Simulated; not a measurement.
# Mg on Au(100): change of the work function, part 3 of 5

Aim: the work function of Au(100) at several coverages of Mg (hollow site), and the dipole that each adsorbate carries.

Plane-wave DFT, r2SCAN, built-in PAW (the session's first sound run).

So far, work function, upper face (eV): step 2 (the clean slab) 5.06; step 3 (17 atoms, coverage 0.25 ML, cell 2x2) 3.22.

## 4. The covered slab, k-mesh 5×5×1, coverage 0.5 ML

System of this step: Mg/Au(100). The cell holds 18 atoms: 16 Au and 2 Mg. Its edges and angles: a = 5.770 Å, b = 5.770 Å, c = 26.283 Å, α = 90.0°, β = 90.0°, γ = 90.0°. Vacuum lies along c.

Another coverage, to see how the dipoles act on each other as their distance changes.

Input file input.yaml:

```yaml
crystal:
  lattice:
    - [5.7699913344, 0.0, 0.0]
    - [0.0, 5.7699913344, 0.0]
    - [0.0, 0.0, 26.2826106496]
  atoms:
    - { symbol: Au, position: [0.25, 0.25, 0.3424317363] }
    - { symbol: Au, position: [0.0, 0.0, 0.4200495965] }
    - { symbol: Au, position: [0.25, 0.25, 0.4997991098] }
    - { symbol: Au, position: [0.0, 0.0, 0.5786907528] }
    - { symbol: Au, position: [0.25, 0.75, 0.3424317363] }
    - { symbol: Au, position: [0.0, 0.5, 0.4200495965] }
    - { symbol: Au, position: [0.25, 0.75, 0.4997991098] }
    - { symbol: Au, position: [0.0, 0.5, 0.5786907528] }
    - { symbol: Au, position: [0.75, 0.25, 0.3424317363] }
    - { symbol: Au, position: [0.5, 0.0, 0.4200495965] }
    - { symbol: Au, position: [0.75, 0.25, 0.4997991098] }
    - { symbol: Au, position: [0.5, 0.0, 0.5786907528] }
    - { symbol: Au, position: [0.75, 0.75, 0.3424317363] }
    - { symbol: Au, position: [0.5, 0.5, 0.4200495965] }
    - { symbol: Au, position: [0.75, 0.75, 0.4997991098] }
    - { symbol: Au, position: [0.5, 0.5, 0.5786907528] }
    - { symbol: Mg, position: [0.25, 0.25, 0.6575682637] }
    - { symbol: Mg, position: [0.75, 0.75, 0.6575682637] }
kpoints:
  mp_grid: { grid: [5, 5, 1] }
hamiltonian:
  xc: r2scan
scf:
  occupations: { method: fermi_dirac, width: 0.1 }
  convergence: { dr2_threshold: 1.0e-08 }
efield:
  axis: 3
  dipole_correction: true
  ramp_position: 0.97
  ramp_width: 0.06
relax:
  f_tol: 0.02
  max_steps: 60
  constraints: [{ sites: [0, 1, 4, 5, 8, 9, 12, 13] }]
output:
  bader: true
  dos: { projected: true, e_range: [-8, 4] }
  write_potential: true
  write_density: true
  volumetric_format: npy
```

The run is started by

```
$ dft run input.yaml --threads 4 --pin off --max-ram 12288MiB --backend cpu --events-out ev --progress --plain --runs-dir out
```

Numbers of over 12 decimals in the logs are rounded to 6 here.

The program printed:

```text
[...]
Crystal: 18 atoms, lattice volume = 875.022 Å³
Basis set: ecut = 500 eV, 22275 PW (Γ), exchange–correlation on 180×180×768 points (64 copies of the dense FFT grid, shifted against one another)
Bands: 195, of which v1, the nominal top of the filled ones, is band 162 counted from 1 (161 counted from 0)
Symmetry: 16 space group operations
[...]
k-points: 6 of 25
[...]
SCF iter   1: F=—  HF=-214465.752286 eV  |F-HF|=—  |Δ(HF+E_count)|=         —  Δρ=8.53e-3  dr2=2.14e0  dr2_τ=6.47e-2  ethr=1.77e-3  p=0.262 e·Å  D=5.41e-2 V/Å  ΔV_dip=-1.42 eV  dr2_dipole=9.23e-1  V_vac-E_F(+/−)=3.41/4.84 eV  ⟨swp⟩=7.3  Hψ=4744  notcnv=0  defer=53
[...]
SCF iter  11: F=-214465.690955 eV  HF=-214465.690955 eV  |F-HF|=2.79e-9  |Δ(HF+E_count)|=   2.63e-8  Δρ=5.05e-7  dr2=3.78e-9  dr2_τ=2.35e-10  ethr=3.09e-12  p=0.321 e·Å  D=6.64e-2 V/Å  ΔV_dip=-1.75 eV  dr2_dipole=1.08e-9  V_vac-E_F(+/−)=3.30/5.05 eV  ⟨swp⟩=19.2  Hψ=9384  notcnv=0
SCF 1 converged in 11 iterations: F = -214465.690955 eV  dr2 = 3.78e-9
[...]
relax step   1: F+E_penalty+E_count = -214465.69095464 eV  Δ(F+E_penalty+E_count) = +0.000e0 eV  max|allowed force component| = 1.148e0 eV/Å  Δτ_max = 0.0000 Å  (11 SCF iters, accepted)
[...]
SCF iter  11: F=-214466.190467 eV  HF=-214466.190467 eV  |F-HF|=2.68e-9  |Δ(HF+E_count)|=   2.35e-8  Δρ=5.25e-7  dr2=3.09e-9  dr2_τ=2.88e-10  ethr=3.09e-12  p=0.381 e·Å  D=7.88e-2 V/Å  ΔV_dip=-2.07 eV  dr2_dipole=6.38e-11  V_vac-E_F(+/−)=2.98/5.05 eV  ⟨swp⟩=17.2  Hψ=9016  notcnv=0
SCF 2 converged in 11 iterations: F = -214466.190467 eV  dr2 = 3.09e-9
relax step   2: F+E_penalty+E_count = -214466.19046715 eV  Δ(F+E_penalty+E_count) = -4.995e-1 eV  max|allowed force component| = 4.947e-1 eV/Å  Δτ_max = 0.1495 Å  (11 SCF iters, accepted)
SCF iter   1: F=—  HF=-214465.412376 eV  |F-HF|=—  |Δ(HF+E_count)|=         —  Δρ=2.20e-3  dr2=1.61e-1  dr2_τ=9.74e-1  ethr=6.54e-4  p=0.381 e·Å  D=7.88e-2 V/Å  ΔV_dip=-2.07 eV  dr2_dipole=8.13e-2  V_vac-E_F(+/−)=2.97/5.04 eV  ⟨swp⟩=7.8  Hψ=3726  notcnv=0  defer=91
[...]
SCF iter  10: F=-214466.225346 eV  HF=-214466.225346 eV  |F-HF|=1.75e-9  |Δ(HF+E_count)|=   1.94e-8  Δρ=4.57e-7  dr2=3.04e-9  dr2_τ=2.04e-10  ethr=3.09e-12  p=0.411 e·Å  D=8.50e-2 V/Å  ΔV_dip=-2.23 eV  dr2_dipole=6.15e-10  V_vac-E_F(+/−)=2.83/5.07 eV  ⟨swp⟩=14.7  Hψ=8853  notcnv=0
SCF 3 converged in 10 iterations: F = -214466.225346 eV  dr2 = 3.04e-9
relax step   3: F+E_penalty+E_count = -214466.22534572 eV  Δ(F+E_penalty+E_count) = -3.488e-2 eV  max|allowed force component| = 3.884e-1 eV/Å  Δτ_max = 0.1938 Å  (10 SCF iters, accepted)
SCF iter   1: F=—  HF=-214465.962405 eV  |F-HF|=—  |Δ(HF+E_count)|=         —  Δρ=9.37e-4  dr2=1.60e-2  dr2_τ=5.22e-1  ethr=5.62e-5  p=0.411 e·Å  D=8.50e-2 V/Å  ΔV_dip=-2.23 eV  dr2_dipole=1.65e-3  V_vac-E_F(+/−)=2.83/5.06 eV  ⟨swp⟩=4.8  Hψ=3087  notcnv=0  defer=96
[...]
SCF iter   9: F=-214466.254939 eV  HF=-214466.254939 eV  |F-HF|=7.74e-9  |Δ(HF+E_count)|=   3.57e-8  Δρ=6.25e-7  dr2=8.42e-9  dr2_τ=5.06e-10  ethr=3.09e-12  p=0.400 e·Å  D=8.27e-2 V/Å  ΔV_dip=-2.17 eV  dr2_dipole=2.56e-10  V_vac-E_F(+/−)=2.88/5.06 eV  ⟨swp⟩=14.2  Hψ=8990  notcnv=0
SCF 4 converged in 9 iterations: F = -214466.254939 eV  dr2 = 8.42e-9
relax step   4: F+E_penalty+E_count = -214466.25493891 eV  Δ(F+E_penalty+E_count) = -2.959e-2 eV  max|allowed force component| = 7.551e-3 eV/Å  Δτ_max = 0.0547 Å  (9 SCF iters, accepted)
[...]
SCF iter   2: F=-214466.254939 eV  HF=-214466.254939 eV  |F-HF|=8.73e-11  |Δ(HF+E_count)|=   9.52e-9  Δρ=4.03e-7  dr2=3.46e-9  dr2_τ=2.50e-10  ethr=2.60e-12  p=0.400 e·Å  D=8.27e-2 V/Å  ΔV_dip=-2.17 eV  dr2_dipole=1.57e-11  V_vac-E_F(+/−)=2.88/5.06 eV  ⟨swp⟩=9.3  Hψ=7220  notcnv=0
SCF 5 converged in 2 iterations: F = -214466.254939 eV  dr2 = 3.46e-9
[...]
SCF converged after 2 iterations
Free energy (F): -214466.254939 eV
[...]
Internal energy: -214466.081786 eV  (E = F + TS)
E sigma→0 (E₀):  -214466.168363 eV
Entropy (-TS):   -0.173152 eV (-9.620 meV/atom)
Fermi energy:    4.158642 eV
Dipole field:    D = 0.082742 V/Å  (p = 0.400112 e·Å, saw-weighted, corrected)
Work function:   Φ+ = 2.8837 eV   Φ− = 5.0583 eV
[...]
--- Forces (eV/Å), atoms counted from 1 ---
  atom   1  Au    -0.00000000     0.00000000    -0.12769003
  atom   2  Au    -0.00000000     0.00000000     0.10749666
  atom   3  Au    -0.00000000    -0.00000000     0.00720259
  atom   4  Au     0.00000000     0.00000000     0.00758092
  atom   5  Au     0.00000000     0.00000000    -0.11250309
  atom   6  Au    -0.00000000     0.00000000     0.10749666
  atom   7  Au     0.00000000     0.00000000     0.00452607
  atom   8  Au     0.00000000    -0.00000000     0.00758092
  atom   9  Au    -0.00000000    -0.00000000    -0.11250309
  atom  10  Au    -0.00000000     0.00000000     0.10749666
  atom  11  Au    -0.00000000     0.00000000     0.00452607
  atom  12  Au     0.00000000    -0.00000000     0.00758092
  atom  13  Au    -0.00000000     0.00000000    -0.12769003
  atom  14  Au    -0.00000000    -0.00000000     0.10749666
  atom  15  Au     0.00000000     0.00000000     0.00720259
  atom  16  Au     0.00000000     0.00000000     0.00758092
  atom  17  Mg    -0.00000000    -0.00000000    -0.00170822
  atom  18  Mg    -0.00000000    -0.00000000    -0.00170822
  max |Σ_I F_I| component: 3.51e-5 eV/Å
--- Band table (eV; the first three rows and the last of 6) ---
  k-point 0: bands = [... 158 lower, 3.7465, 3.9010, 4.0231, 4.0594, 4.2654, 4.3701, 4.3701, 4.4801, ... 29 higher]
  k-point 1: bands = [... 158 lower, 3.3474, 3.8172, 4.0019, 4.3333, 4.5607, 4.5950, 4.9635, 5.4572, ... 29 higher]
  k-point 2: bands = [... 158 lower, 3.5107, 4.3433, 4.3464, 4.4957, 4.7942, 4.9611, 5.1353, 5.1855, ... 29 higher]
  k-point 5: bands = [... 158 lower, 2.1028, 2.7342, 2.7897, 3.4430, 3.5907, 4.2726, 4.5461, 5.0359, ... 29 higher]
--- Relaxed structure (4 steps of the walk, 4 accepted, 0 SCFs on fresh bases) ---
  F+E_penalty+E_count = -214466.25493891 eV   max|allowed force component| = 7.551e-3 eV/Å
  atoms:
    - { symbol: Au, position: [0.250000, 0.250000, 0.342432] }
    - { symbol: Au, position: [0.0, 0.0, 0.420050] }
    - { symbol: Au, position: [0.250000, 0.250000, 0.499191] }
    - { symbol: Au, position: [0, 0, 0.582234] }
    - { symbol: Au, position: [0.250000, 0.750000, 0.342432] }
    - { symbol: Au, position: [0.0, 0.500000, 0.420050] }
    - { symbol: Au, position: [0.250000, 0.750000, 0.500177] }
    - { symbol: Au, position: [0, 0.500000, 0.582234] }
    - { symbol: Au, position: [0.750000, 0.250000, 0.342432] }
    - { symbol: Au, position: [0.500000, 0.0, 0.420050] }
    - { symbol: Au, position: [0.750000, 0.250000, 0.500177] }
    - { symbol: Au, position: [0.500000, 0, 0.582234] }
    - { symbol: Au, position: [0.750000, 0.750000, 0.342432] }
    - { symbol: Au, position: [0.500000, 0.500000, 0.420050] }
    - { symbol: Au, position: [0.750000, 0.750000, 0.499191] }
    - { symbol: Au, position: [0.500000, 0.500000, 0.582234] }
    - { symbol: Mg, position: [0.250000, 0.250000, 0.646588] }
    - { symbol: Mg, position: [0.750000, 0.750000, 0.646588] }
--- Bader charges: 18 sites ---
  site symbol  charge [e]  shift [e]
     0     Au     -0.0418     0.0000
     1     Au      0.0433     0.0000
     2     Au     -0.0220     0.0000
     3     Au     -0.6317     0.0004
     4     Au     -0.0456     0.0000
     5     Au      0.0433     0.0000
     6     Au     -0.0085     0.0000
     7     Au     -0.6317     0.0004
     8     Au     -0.0456     0.0000
     9     Au      0.0433     0.0000
    10     Au     -0.0085     0.0000
    11     Au     -0.6317     0.0004
    12     Au     -0.0418     0.0000
    13     Au      0.0433     0.0000
    14     Au     -0.0220     0.0000
    15     Au     -0.6316     0.0004
    16     Mg      1.2947     0.0008
    17     Mg      1.2947     0.0008
  estimated error of the sums over rays = 2.5e-4 e
```

It took 5.3 min on 4 threads of Arm Neoverse V2, shared host; peak memory 6 GiB; 21 min of CPU time.

Relaxation path:

```
step  energy less that of the first step (eV)  largest force component (eV/Å)
   1                                   0.0000                          1.1477
   2                                  -0.4995                          0.4947
   3                                  -0.5344                          0.3884
   4                                  -0.5640                          0.0076
```

Forces are held to the 16 operations that the run works with; a distortion that breaks them can't arise in this run.

The atoms that moved most (Å):

```
atom     dx     dy      dz  length
Mg18  0.000  0.000  -0.289   0.289
Mg17  0.000  0.000  -0.289   0.289
 Au4  0.000  0.000   0.093   0.093
 Au8  0.000  0.000   0.093   0.093
Au16  0.000  0.000   0.093   0.093
Au12  0.000  0.000   0.093   0.093
 Au3  0.000  0.000  -0.016   0.016
Au15  0.000  0.000  -0.016   0.016
```

The relaxed structure:

```xyz
18
Lattice="5.7700 0.0000 0.0000 0.0000 5.7700 0.0000 0.0000 0.0000 26.2826" Properties=species:S:1:pos:R:3
Au    1.4425    1.4425    9.0000
Au    0.0000    0.0000   11.0400
Au    1.4425    1.4425   13.1201
Au    0.0000    0.0000   15.3026
Au    1.4425    4.3275    9.0000
Au    0.0000    2.8850   11.0400
Au    1.4425    4.3275   13.1460
Au    0.0000    2.8850   15.3026
Au    4.3275    1.4425    9.0000
Au    2.8850    0.0000   11.0400
Au    4.3275    1.4425   13.1460
Au    2.8850    0.0000   15.3026
Au    4.3275    4.3275    9.0000
Au    2.8850    2.8850   11.0400
Au    4.3275    4.3275   13.1201
Au    2.8850    2.8850   15.3026
Mg    1.4425    1.4425   16.9940
Mg    4.3275    4.3275   16.9940
```

Numbers from this step:

```
energy at zero smearing        : -214466.1684 eV
work function, upper face      : 2.884 eV
work function, lower face      : 5.058 eV
dipole along the normal        : 0.4001 e·Å
step between the vacuum levels : -2.175 eV
```

The density of states has structure finer than the step of the table below, so its rows give means over 0.25 eV, whole bins alone (the curve runs from -8 to 1.98 eV). Peaks (eV: height): -5.500: 55.9, -5.260: 79.8, -5.200: 63.7, -4.540: 72.6, -4.390: 52.7, -3.880: 55.7, -3.430: 58.6.

The density of states by energy, zero at the Fermi level; means over each step:

```
energy (eV)  density of states (states/eV a cell)
      -7.75                                  2.83
      -7.50                                  3.64
      -7.25                                  5.79
      -7.00                                  15.4
      -6.75                                  12.6
      -6.50                                  30.6
      -6.25                                  29.2
      -6.00                                  29.0
      -5.75                                  23.7
      -5.50                                  32.1
      -5.25                                  35.9
      -5.00                                  32.0
      -4.75                                  30.7
      -4.50                                  51.1
      -4.25                                  28.5
      -4.00                                  37.4
      -3.75                                  33.8
      -3.50                                  38.9
      -3.25                                  35.5
      -3.00                                  36.8
      -2.75                                  36.1
      -2.50                                  33.1
      -2.25                                  30.2
      -2.00                                  19.2
      -1.75                                  9.50
      -1.50                                  5.49
      -1.25                                  4.66
      -1.00                                  3.95
      -0.75                                  4.92
      -0.50                                  6.94
      -0.25                                  7.83
       0.00                                  5.29
       0.25                                  5.37
       0.50                                  7.95
       0.75                                  5.46
       1.00                                  5.10
       1.25                                  6.80
       1.50                                  6.28
       1.75                                  6.44
```

Projected DOS per atom over height of the atomic layer and energy from the Fermi level. Layers: Au4 Au4 Au4 Au4 Mg2 from below.

Values in states/eV, 22 rows by 5 columns, each cell a mean:
```
0.17 0.28 0.27 0.22 0.23
0.21 0.15 0.20 0.19 0.24
0.18 0.22 0.15 0.20 0.19
0.22 0.28 0.21 0.29 0.38
0.30 0.23 0.26 0.31 0.25
0.25 0.23 0.28 0.26 0.32
0.23 0.20 0.17 0.17 0.23
0.44 0.30 0.26 0.21 0.25
1.11 0.97 0.81 0.38 0.18
2.75 2.56 1.86 0.74 0.18
3.23 2.34 2.02 1.13 0.10
2.69 1.27 2.85 1.98 0.15
2.95 1.41 1.93 2.74 0.13
2.13 1.42 1.79 2.90 0.11
2.44 2.74 2.56 3.03 0.11
1.42 2.07 2.03 2.90 0.22
1.52 1.62 1.48 2.35 0.08
1.06 2.13 1.40 2.13 0.08
1.03 2.42 2.28 1.65 0.07
0.30 1.02 1.19 0.83 0.07
0.15 0.42 0.36 0.38 0.06
0.09 0.24 0.19 0.21 0.04
```
Columns: height of the atomic layer (Å) from 9 to 17.0 (not evenly spaced); rows upwards: energy from the Fermi level (eV) from -7.96 to 1.95.

The relaxation took 4 steps and lowered the energy by 0.56 eV; the largest force on the free atoms ends at 0.0076 eV/Å.

The covered face has 2.88 eV, -2.17 eV against the clean one; the bare back face has moved by +0.02 eV, a measure of how thin the slab is.

## 5. The covered slab, k-mesh 10×10×1, coverage 1 ML

System of this step: Mg/Au(100). The cell holds 5 atoms: 4 Au and 1 Mg. Cell: a = 2.885 Å, b = 2.885 Å, c = 26.283 Å, α = 90.0°, β = 90.0°, γ = 90.0°. Vacuum lies along c.

Another coverage, to see how the dipoles act on each other as their distance changes.

input.yaml, the sections that differ from step 4:

```yaml
crystal:
  lattice:
    - [2.8849956672, 0.0, 0.0]
    - [0.0, 2.8849956672, 0.0]
    - [0.0, 0.0, 26.2826106496]
  atoms:
    - { symbol: Au, position: [0.5, 0.5, 0.3424317363] }
    - { symbol: Au, position: [0.0, 0.0, 0.4200495965] }
    - { symbol: Au, position: [0.5, 0.5, 0.4997991098] }
    - { symbol: Au, position: [0.0, 0.0, 0.5786907528] }
    - { symbol: Mg, position: [0.5, 0.5, 0.6575682637] }
kpoints:
  mp_grid: { grid: [10, 10, 1] }
relax:
  f_tol: 0.02
  max_steps: 60
  constraints: [{ sites: [0, 1] }]
output:
  bader: true
  write_potential: true
  write_density: true
  volumetric_format: npy
# hamiltonian, scf, efield: as in step 4
```

The program printed:

```text
[...]
Crystal: 5 atoms, lattice volume = 218.755 Å³
Basis set: ecut = 500 eV, 5599 PW (Γ), exchange–correlation on 96×96×768 points (64 copies of the dense FFT grid, shifted against one another)
Bands: 52, of which v1, the nominal top of the filled ones, is band 43 counted from 1 (42 counted from 0)
Symmetry: 8 space group operations
[...]
- { symbol: Au, position: [0, 0.0, 0.582663] }
    - { symbol: Mg, position: [0.500000, 0.500000, 0.654220] }
--- Bader charges: 5 sites ---
  site symbol  charge [e]  shift [e]
     0     Au     -0.0418     0.0000
     1     Au      0.0432     0.0000
     2     Au     -0.0321     0.0000
     3     Au     -1.2180     0.0002
     4     Mg      1.2487     0.0044
  estimated error of the sums over rays = 2.0e-4 e
[key lines of the parts left out:]
SCF converged after 3 iterations
Free energy (F): -54579.977163 eV
Fermi energy:    4.290101 eV
Dipole field:    D = 0.039004 V/Å  (p = 0.047152 e·Å, saw-weighted, corrected)
Work function:   Φ+ = 4.0771 eV   Φ− = 5.1023 eV
```

The job ended after 56 s (4 threads; peak memory 1.1 GiB; 3.6 min of CPU time).

The steps of the relaxation:

```
step  energy less that of the first step (eV)  largest force component (eV/Å)
   1                                   0.0000                          0.7139
   2                                  -0.0500                          0.2625
   3                                  -0.0586                          0.0619
   4                                  -0.0592                          0.0073
```

The run keeps the 8 symmetry operations that it works with, so distortions that break them were not tested.

The atoms that moved most (Å):

```
atom     dx     dy      dz  length
 Au4  0.000  0.000   0.104   0.104
 Mg5  0.000  0.000  -0.088   0.088
 Au3  0.000  0.000   0.007   0.007
```

The relaxed structure:

```xyz
5
Lattice="2.8850 0.0000 0.0000 0.0000 2.8850 0.0000 0.0000 0.0000 26.2826" Properties=species:S:1:pos:R:3
Au    1.4425    1.4425    9.0000
Au    0.0000    0.0000   11.0400
Au    1.4425    1.4425   13.1428
Au    0.0000    0.0000   15.3139
Mg    1.4425    1.4425   17.1946
```

The relaxation took 4 steps and lowered the energy by 0.059 eV; the largest force on the free atoms ends at 0.0073 eV/Å.

The covered face has 4.08 eV, -0.98 eV against the clean one; the bare back face has moved by +0.07 eV, a measure of how thin the slab is.

## 6. Work function against coverage

This step: plane-wave DFT, r2SCAN, built-in PAW; work function against coverage.

The runs are now put side by side.

Numbers from this step:

```yaml
work_function_of_the_clean_face: 5.057 eV
largest_change_of_the_work_function: -2.173 eV
```

Table of work function of the covered face by coverage:

```
coverage (adsorbates/nm²)  work function of the covered face (eV)
                     0.00                                    5.06
                     3.00                                    3.22
                     6.01                                    2.88
                    12.01                                    4.08
```

The dipole per adsorbate comes from the change of the cell's dipole. Coverage, by row:

```
coverage (1/nm²)  coverage (ML)  work function (eV)  change (eV)  dipole per adsorbate, positive end outwards (debye)  mean height of the added atoms over the highest substrate atom (Å)
           3.004           0.25               3.219       -1.838                                                1.652                                                               1.584
           6.007            0.5               2.884       -2.173                                                 0.97                                                               1.691
           12.01              1               4.077      -0.9796                                                0.231                                                               1.881
```

[end of part 3 of 5]

[Logs are printed without paths, hosts, clocks, repeated set-up lines and the standing remarks that a program may print on its own settings, such as how far it seeks lower states.]

[Hosts, paths, dates, database ids (printed as entryN), source tags and the programs' standing remarks are cut or masked in the printed files.]

[Maps of the electrostatic potential energy from the program leave out the sawtooth potential of an applied field or a dipole correction, so their vacuum need not be flat; planar profiles and work functions include it.]

[The density of states shown here was stored with 400 of the rows of the run's finer table, so its peaks can read low, often by over a quarter, or be missed, and its means over a window can be off by a tenth or more.]
